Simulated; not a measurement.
## BaZnCu in the AlB2 type: phonon-mediated transition temperature

Wanted: λ, ω_log and Tc of BaZnCu in the AlB2 type. The cell shown first is a relaxed one, from steps not shown here.

Program: an electronic-structure code. Level of theory: DFT PBE, scalar-relativistic, plane waves, PAW; PAW set soft_1. Results are calculated unless marked as measured.

The structure was built from a prototype and need not be the compound's stable phase.

### Step 1. The cell after earlier relaxation steps

Symmetry: P-6m2, No. 187, hexagonal system. The conventional cell has a = 4.523 Å, b = 4.523 Å, c = 4.559 Å, α = 90.00°, β = 90.00°, γ = 120.00°. Nearest to Ba lie 6 Zn at 3.47 Å and 6 Cu at 3.47 Å. Zn has 3 Cu at 2.61 Å and 6 Ba at 3.47 Å nearest. Nearest to Cu lie 3 Zn at 2.61 Å and 6 Ba at 3.47 Å. Farther neighbours are not listed.

### Step 2. Coupling and resistivity: q 3×3×2, k 6×6×6, scattering 8×8×8

The run that gives the couplings also evaluates McMillan's and Allen and Dynes's formulas and, where asked, the Eliashberg equations, over a range of μ*.

input.yaml

```yaml
crystal:
  lattice:
    - [4.5228939374, 2.8211e-06, 0.0]
    - [-2.2614494119, 3.9169396378, 0.0]
    - [0.0, 0.0, 4.5591611651]
  atoms:
    - { symbol: Ba, position: [0.0, 0.0, 0.0] }
    - { symbol: Zn, position: [0.3333333333, 0.6666666667, 0.5] }
    - { symbol: Cu, position: [0.6666666667, 0.3333333333, 0.5] }
kpoints:
  mp_grid: { grid: [6, 6, 6] }
hamiltonian:
  xc: pbe
  pseudopotentials: { kind: paw, paw: { folder: soft_1 } }
scf:
  occupations: { method: methfessel_paxton, width: 0.2 }
output:
  eigenvalues: true
phonons:
  method: dfpt
  qmesh: [3, 3, 2]
  temperatures: { t_max: 1000, t_step: 50 }
  qpath:
    path:
      - [[0.0, 0.0, 0.0], [0.5, 0.0, 0.0], [0.33333333, 0.33333333, 0.0], [0.0, 0.0, 0.0], [0.0, 0.0, 0.5], [0.5, 0.0, 0.5], [0.33333333, 0.33333333, 0.5], [0.0, 0.0, 0.5]]
      - [[0.5, 0.0, 0.5], [0.5, 0.0, 0.0]]
      - [[0.33333333, 0.33333333, 0.5], [0.33333333, 0.33333333, 0.0]]
    npoints: 10
  electrical_resistivity:
    mesh: [8, 8, 8]
    temperatures: [20.0, 50.0, 77.0, 100.0, 150.0, 200.0, 300.0, 400.0, 600.0, 800.0]
  superconductivity: { mesh: [8, 8, 8] }
```

The run is started by

```bash
$ dft run input.yaml --threads 4 --pin off --max-ram 12288MiB --backend cpu --events-out ev --progress --plain --runs-dir out
```

Numbers of over 12 decimals in the logs are rounded to 6 here.

Log:

```text
Engine: dft, aarch64-unknown-linux-gnu
Pseudopotentials: kind: paw
Pseudopotential: Ba, paw, valence charge 10, recommended cutoff 420 eV (normal), soft_1/Ba.paw
Pseudopotential: Zn, paw, valence charge 12, recommended cutoff 420 eV (normal), soft_1/Zn.paw
Pseudopotential: Cu, paw, valence charge 19, recommended cutoff 420 eV (normal), soft_1/Cu.paw
Functional definition: PBE
  parameter kappa = 0.804
  parameter beta = 0.066725
  exchange = pbe_x(kappa = kappa, mu = beta*pi^2/3)
  correlation = pbe_c(beta = beta)
Crystal: 3 atoms, lattice volume = 80.770 Å³
Basis set: ecut = 420 eV, 1581 PW (Γ), exchange–correlation on 64×64×64 points (8 copies of the dense FFT grid, shifted against one another)
Bands: 25, of which v1, the nominal top of the filled ones, is band 21 counted from 1 (20 counted from 0)
Symmetry: 12 space group operations
k-points: 28 of 216 (time reversal used)
Non-local potential: Ba, projectors of the file, l = 0: 3, l = 1: 2, l = 2: 2, l = 3: 2
Non-local potential: Zn, projectors of the file, l = 0: 2, l = 1: 2, l = 2: 3, l = 3: 1
Non-local potential: Cu, projectors of the file, l = 0: 3, l = 1: 2, l = 2: 3, l = 3: 1
PAW form: soft (Blöchl's): semilocal exchange-correlation on the pseudo side does not see the compensation charge
PAW one-centre angular grid: Ba, 194 points (default); XC on 64 Gauss nodes
PAW one-centre angular grid: Zn, 590 points (default); XC on 64 Gauss nodes
PAW one-centre angular grid: Cu, 590 points (default); XC on 64 Gauss nodes
Initial density: superposition of atomic densities (chi_scale 0.1, normalization cell, long waves kept (reshape's long-wave potential 0.00 eV rms))
Initial wavefunctions: pseudopotential atomic-orbital guess
Functional: x = pbe(κ = 0.804, μ = 0.219515), c = pbe(β = 0.066725)
SCF iter   1: F=—  HF=-15909.564237 eV  |F-HF|=—  |Δ(HF+E_count)|=         —  Δρ=7.66e-1  dr2=4.20e2  ethr=3.10e-3  ⟨swp⟩=8.5  Hψ=8409  notcnv=0
automatic band count: the SCF goes on with 29 bands, as 25 were too few: they end inside the smearing window of the response
preconditioner: auto → Kerker (q_TF=auto, 2.437 Å⁻¹)  [metal: Δε(μ)=0.012 eV  Ē_g=8.652 eV  σ=0.200 eV  W_gap=0.05  n_scr=20 (ndim 8)  ℏωp=23.0 eV  f_vac=0.000  D(μ)=11.14/eV (n_scr^D=162)]
SCF iter   2: F=—  HF=-15896.122865 eV  |F-HF|=—  |Δ(HF+E_count)|=    1.34e1  S|Δr|=    0.00e0  Δρ=2.79e-1  dr2=5.55e1  ethr=3.10e-3  ⟨swp⟩=4.1  Hψ=2079  notcnv=0  defer=36
SCF iter   3: F=—  HF=-15894.583551 eV  |F-HF|=—  |Δ(HF+E_count)|=    1.54e0  S|Δr|=    0.00e0  Δρ=9.10e-2  dr2=6.74e0  ethr=3.10e-3  ⟨swp⟩=2.1  Hψ=1586  notcnv=0  defer=44
SCF iter   4: F=—  HF=-15894.584352 eV  |F-HF|=—  |Δ(HF+E_count)|=   8.01e-4  S|Δr|=    0.00e0  Δρ=5.99e-2  dr2=3.01e0  ethr=3.10e-3  ⟨swp⟩=2.0  Hψ=1572  notcnv=0  defer=52
SCF iter   5: F=—  HF=-15894.454845 eV  |F-HF|=—  |Δ(HF+E_count)|=   1.30e-1  S|Δr|=    0.00e0  Δρ=3.92e-2  dr2=1.36e0  ethr=3.10e-3  ⟨swp⟩=1.4  Hψ=780  notcnv=0  defer=52
SCF iter   6: F=—  HF=-15894.334233 eV  |F-HF|=—  |Δ(HF+E_count)|=   1.21e-1  S|Δr|=    0.00e0  Δρ=1.87e-2  dr2=3.30e-1  ethr=3.10e-3  ⟨swp⟩=1.3  Hψ=1048  notcnv=0  defer=52
SCF iter   7: F=—  HF=-15894.284683 eV  |F-HF|=—  |Δ(HF+E_count)|=   4.96e-2  S|Δr|=    0.00e0  Δρ=5.27e-3  dr2=2.11e-2  ethr=8.05e-4  ⟨swp⟩=1.3  Hψ=775  notcnv=0  defer=52
SCF iter   8: F=—  HF=-15894.288527 eV  |F-HF|=—  |Δ(HF+E_count)|=   3.84e-3  S|Δr|=    0.00e0  Δρ=2.96e-3  dr2=8.38e-3  ethr=5.16e-5  ⟨swp⟩=1.2  Hψ=1047  notcnv=0  defer=51
SCF iter   9: F=—  HF=-15894.287332 eV  |F-HF|=—  |Δ(HF+E_count)|=   1.20e-3  S|Δr|=    0.00e0  Δρ=1.68e-4  dr2=1.80e-5  ethr=2.04e-5  ⟨swp⟩=2.0  Hψ=939  notcnv=0  defer=51
SCF iter  10: F=—  HF=-15894.287362 eV  |F-HF|=—  |Δ(HF+E_count)|=   3.03e-5  S|Δr|=    0.00e0  Δρ=1.32e-4  dr2=1.09e-5  ethr=4.39e-8  ⟨swp⟩=2.0  Hψ=1344  notcnv=0  defer=51
[...]
SCF 1 converged in 17 iterations: F = -15894.287364 eV  dr2 = 6.69e-12
  greatest PAW one-centre occupation: 1.000 electrons in one spin orbital (limit 2), on the Cu atom at site 2 (counted from 0), in its partial waves of l = 0
phonons: the bands overlap, so this run is a metal and interpolates without the dipole-dipole term. If the crystal is really an insulator or semiconductor, its LO-TO splitting is missing
NSCF: frozen V_eff on 28 k-points
NSCF: frozen V_eff on 80 k-points
DFPT response loops at q = (0, 0, 0) (fractional): preconditioner auto → Kerker (q_TF=auto, 2.437 Å⁻¹) (partly filled bands, converged f_vac=0.000); β = 1.00, the filter's whole step (`scf.mixing.beta` (0.50) is not read by the response loops under this deck's `scf.mixing.preconditioner`; to damp them name `kerker` or `kerker_dos`, under which they read `scf.mixing.beta`, and type it under 1.00, their step now; both keys bind the ground state too); Broyden in place of MSR1
NSCF: frozen V_eff on 160 k-points
DFPT response loops at q = (0, 0, -0.5) (fractional): mixed as the last ones told, above
NSCF: frozen V_eff on 288 k-points
DFPT response loops at q = (0, 0.333333, 0) (fractional): mixed as the last ones told, above
NSCF: frozen V_eff on 288 k-points
DFPT response loops at q = (0, 0.333333, -0.5) (fractional): mixed as the last ones told, above
NSCF: frozen V_eff on 288 k-points
DFPT response loops at q = (0.333333, 0.333333, 0) (fractional): mixed as the last ones told, above
NSCF: frozen V_eff on 288 k-points
DFPT response loops at q = (0.333333, 0.333333, -0.5) (fractional): mixed as the last ones told, above
Bands: 29, of which v1, the nominal top of the filled ones, is band 21 counted from 1 (20 counted from 0)
[...]
SCF iter   8: F=—  HF=-15894.288527 eV  |F-HF|=—  |Δ(HF+E_count)|=   3.84e-3  S|Δr|=    0.00e0  Δρ=2.96e-3  dr2=8.38e-3  ethr=5.16e-5  ⟨swp⟩=1.2  Hψ=1047  notcnv=0  defer=51
SCF iter   9: F=—  HF=-15894.287332 eV  |F-HF|=—  |Δ(HF+E_count)|=   1.20e-3  S|Δr|=    0.00e0  Δρ=1.68e-4  dr2=1.80e-5  ethr=2.04e-5  ⟨swp⟩=2.0  Hψ=939  notcnv=0  defer=51
SCF iter  10: F=—  HF=-15894.287362 eV  |F-HF|=—  |Δ(HF+E_count)|=   3.03e-5  S|Δr|=    0.00e0  Δρ=1.32e-4  dr2=1.09e-5  ethr=4.39e-8  ⟨swp⟩=2.0  Hψ=1344  notcnv=0  defer=51
SCF iter  11: F=—  HF=-15894.287367 eV  |F-HF|=—  |Δ(HF+E_count)|=   4.95e-6  S|Δr|=    0.00e0  Δρ=8.23e-5  dr2=4.67e-6  ethr=2.67e-8  ⟨swp⟩=2.0  Hψ=869  notcnv=0  defer=51
SCF iter  12: F=—  HF=-15894.287359 eV  |F-HF|=—  |Δ(HF+E_count)|=   8.48e-6  S|Δr|=    0.00e0  Δρ=1.23e-5  dr2=1.55e-7  ethr=1.14e-8  ⟨swp⟩=2.0  Hψ=897  notcnv=0  defer=51
[...]
150.00      1.1107e1              no      9.2614e0      9.2614e0      1.4798e1        1.1350e1          1.1243e1
    200.00      1.5309e1              no      1.2778e1      1.2778e1      2.0371e1        1.5655e1          1.5501e1
    300.00      2.3774e1              no      1.9832e1      1.9832e1      3.1657e1        2.4396e1          2.4076e1
    400.00      3.2351e1              no      2.6962e1      2.6962e1      4.3131e1        3.3291e1          3.2761e1
    600.00      4.9652e1              no      4.1352e1      4.1352e1      6.6251e1        5.1254e1          5.0281e1
    800.00      6.6964e1              no      5.5819e1      5.5819e1      8.9253e1        6.9364e1          6.7823e1
  mean free path at 20 K (of a tensor a third of its trace): 1030 nm by what each carries, 749 by the Fermi surface alone
  Hall coefficient in a weak field at 20 K (a third of the trace): 2.571e-10 m³/C (how far it moves between the two finest meshes is not known); by each state's relaxation time: 2.689e-10 m³/C; by a constant relaxation time: 2.578e-10 m³/C
  mean free path at 50 K (of a tensor a third of its trace): 77.2 nm by what each carries, 67.2 by the Fermi surface alone
  Hall coefficient in a weak field at 50 K (a third of the trace): 2.488e-10 m³/C (how far it moves between the two finest meshes is not known); by each state's relaxation time: 2.522e-10 m³/C; by a constant relaxation time: 2.573e-10 m³/C
  mean free path at 77 K (of a tensor a third of its trace): 36.3 nm by what each carries, 33.0 by the Fermi surface alone
  Hall coefficient in a weak field at 77 K (a third of the trace): 2.446e-10 m³/C (how far it moves between the two finest meshes is not known); by each state's relaxation time: 2.446e-10 m³/C; by a constant relaxation time: 2.565e-10 m³/C
  mean free path at 100 K (of a tensor a third of its trace): 25.2 nm by what each carries, 23.2 by the Fermi surface alone
  Hall coefficient in a weak field at 100 K (a third of the trace): 2.428e-10 m³/C (how far it moves between the two finest meshes is not known); by each state's relaxation time: 2.420e-10 m³/C; by a constant relaxation time: 2.557e-10 m³/C
  mean free path at 150 K (of a tensor a third of its trace): 15.3 nm by what each carries, 14.3 by the Fermi surface alone
  Hall coefficient in a weak field at 150 K (a third of the trace): 2.408e-10 m³/C (how far it moves between the two finest meshes is not known); by each state's relaxation time: 2.395e-10 m³/C; by a constant relaxation time: 2.544e-10 m³/C
  mean free path at 200 K (of a tensor a third of its trace): 11.1 nm by what each carries, 10.4 by the Fermi surface alone
  Hall coefficient in a weak field at 200 K (a third of the trace): 2.400e-10 m³/C (how far it moves between the two finest meshes is not known); by each state's relaxation time: 2.386e-10 m³/C; by a constant relaxation time: 2.535e-10 m³/C
  mean free path at 300 K (of a tensor a third of its trace): 7.13 nm by what each carries, 6.68 by the Fermi surface alone
  Hall coefficient in a weak field at 300 K (a third of the trace): 2.390e-10 m³/C (how far it moves between the two finest meshes is not known); by each state's relaxation time: 2.377e-10 m³/C; by a constant relaxation time: 2.514e-10 m³/C
  mean free path at 400 K (of a tensor a third of its trace): 5.24 nm by what each carries, 4.91 by the Fermi surface alone
  Hall coefficient in a weak field at 400 K (a third of the trace): 2.367e-10 m³/C (how far it moves between the two finest meshes is not known); by each state's relaxation time: 2.356e-10 m³/C; by a constant relaxation time: 2.482e-10 m³/C
  mean free path at 600 K (of a tensor a third of its trace): 3.40 nm by what each carries, 3.20 by the Fermi surface alone
  Hall coefficient in a weak field at 600 K (a third of the trace): 2.271e-10 m³/C (how far it moves between the two finest meshes is not known); by each state's relaxation time: 2.266e-10 m³/C; by a constant relaxation time: 2.394e-10 m³/C
  mean free path at 800 K (of a tensor a third of its trace): 2.53 nm by what each carries, 2.37 by the Fermi surface alone
  Hall coefficient in a weak field at 800 K (a third of the trace): 2.116e-10 m³/C (how far it moves between the two finest meshes is not known); by each state's relaxation time: 2.120e-10 m³/C; by a constant relaxation time: 2.297e-10 m³/C
  the resistivity times a path that all electrons share, by the Fermi surface of the deck's mesh alone (a third of the trace): 1.547e-15 Ω·m²
  not converged in the mesh (λ; λ_tr; the resistivity at 20 K by 34.59 %; the resistivity at 50 K by 33.53 %; the resistivity at 77 K by 33.76 %; the resistivity at 100 K by 33.61 %; the resistivity at 150 K by 34.05 %; the resistivity at 200 K by 35.25 %; the resistivity at 300 K by 36.81 %; the resistivity at 400 K by 36.38 %; the resistivity at 600 K by 35.63 %; the resistivity at 800 K by 34.97 %): between neighb [...]
  vibrations of 18 cells: unjudged by the run; compare a larger repeat
  the changes of the potential over all sites missed a rigid shift's by 0.00 % (the site terms' by 0.03 %)
  at the force constants' own smearing the fine mesh and the k-points of their solves give squared frequencies that differ by 9.2 % of the larger at the most, at (0.3333, 0.3333, -0.5)
--- Superconductivity: potentials and phonons of a 3×3×2 supercell ---
           mesh         λ    ħω_log (meV)  μ* declared at (meV)
          8×8×8    0.3856           8.654               10.307
          4×4×4    0.3625           9.213               10.498
  λ by the species' shares of the modes' patterns: Ba 0.1598, Zn 0.1155, Cu 0.1103
  with the Fermi level up to 17.2 meV (the hardest mode) off, states and modes as they are: density of states 0.8407 to 0.9056 /eV of one spin and cell, λ 0.3798 to 0.4001
  transition temperature on the deck's mesh (K), isotropic and anisotropic, restricted to the Fermi surface (FSR) and over the full bandwidth (FBW), and the last with the density of states resolved in a narrower window:
        μ*   McMillan   Allen–Dynes      iso. FSR      iso. FBW    aniso. FSR    aniso. FBW  narrow window
      0.08      0.547         0.556         0.499         0.499         0.557         0.555          0.556
      0.10      0.340         0.345         0.300         0.300         0.345         0.345          0.345
      0.12      0.191         0.194         0.164         0.165         0.197         0.198          0.197
      0.13      0.137         0.138         0.116         0.117         0.144         0.145          0.144
      0.14      0.094         0.095    none_found    none_found         0.102         0.103          0.102
      0.16      0.038         0.039    none_found    none_found    none_found    none_found     none_found
      0.20      0.002         0.002    none_found    none_found    none_found    none_found     none_found
  none_found: no transition down to 0.1 K
  isotope coefficients −∂ln Tc/∂ln M under μ* = 0.13, the force constants as they are, of the isotropic transitions restricted to the Fermi surface and over the full bandwidth: Ba 0.156 and 0.155, Zn 0.011 and 0.010, Cu 0.026 and 0.025
  gaps at the Fermi level over the full bandwidth under μ* = 0.1, 0.086 K: 0.031 to 0.109 meV
  gaps at the Fermi level over the full bandwidth under μ* = 0.13, 0.036 K: 0.011 to 0.049 meV
  not converged in the mesh (λ, the transition temperature): between neighbouring meshes, the two finest first, λ moves by 6.00 % and the anisotropic transition temperature over the full bandwidth at μ* = 0.13 by 20.87 %; converged means that the two finest part by at most 2.00 % and 5.00 %
  vibrations of 18 cells: unjudged by the run; compare a larger repeat
  the changes of the potential over all sites missed a rigid shift's by 0.00 % (the site terms' by 0.03 %)
  at the force constants' own smearing the fine mesh and the k-points of their solves give squared frequencies that differ by 9.2 % of the larger at the most, at (0.3333, 0.3333, -0.5)
[key lines of the parts left out:]
SCF converged after 17 iterations
Free energy (F): -15894.287364 eV
Fermi energy:    8.865435 eV
```

Elapsed: 7.2 min, on 4 threads of Arm Neoverse V2, shared host; peak memory 3 GiB; 28 min of CPU time.

In the SCF lines HF is the Harris–Foulkes energy and dr2 the Hartree energy of the density residual, in eV; the loop may stop once dr2 is under the threshold and the program's other checks hold. Hψ counts applications of the Hamiltonian.

Numbers from this step:

```yaml
volume_per_atom: 26.92 Å³/atom
metallic_on_mesh: yes
gap_on_the_k_mesh: 0 eV
zero_point_energy: 0.04910 eV/cell
share_of_imaginary_modes_in_the_plain_interpolation_between_solved_wavevectors: 0
highest_frequency_solved_or_plainly_interpolated: 136.7 cm⁻¹
debye_temperature_second_moment: 172 K
resistivity_at_300_k: 23.77 μΩ cm, mean of the axes
coupling_constant_lambda: 0.3856
density_of_states_at_the_fermi_level: 0.862 states/eV a spin and cell
log_mean_phonon_energy_omega_log: 8.654 meV
transport_coupling_constant_lambda_tr: 0.4044, 0.4044, 0.3761 (xx, yy, zz)
drude_plasma_energy: 4.969, 4.969, 3.825 eV (xx, yy, zz)
resistivity_times_mean_free_path: 14.25, 14.25, 17.92 × 10⁻¹⁶ Ω m² (xx, yy, zz)
second_moment_phonon_energy_omega: 10.31 meV
```

An empty cell: under 1 mK by a formula, or no transition down to the floor of the Eliashberg search. Transition temperatures:

```csv
μ*,McMillan Tc (K),Allen–Dynes Tc (K),isotropic Fermi-surface Tc (K),isotropic full bandwidth Tc (K),anisotropic Fermi-surface Tc (K),anisotropic full bandwidth Tc (K),anisotropic narrow window Tc (K)
0.08,0.547,0.556,0.499,0.499,0.557,0.555,0.556
0.1,0.34,0.345,0.3,0.3,0.345,0.345,0.345
0.12,0.191,0.194,0.164,0.165,0.197,0.198,0.197
0.13,0.137,0.138,0.116,0.117,0.144,0.145,0.144
0.14,0.0939,0.0951,-,-,0.102,0.103,0.102
0.16,0.0382,0.0387,-,-,-,-,-
0.2,0.0024,0.00243,-,-,-,-,-
```

(Part 1 of 2 ends here.)

[Logs are printed without paths, hosts, clocks, repeated set-up lines and the standing remarks that a program may print on its own settings, such as how far it seeks lower states.]

[Hosts, paths, dates, database ids (printed as entryN), source tags and the programs' standing remarks are cut or masked in the printed files.]
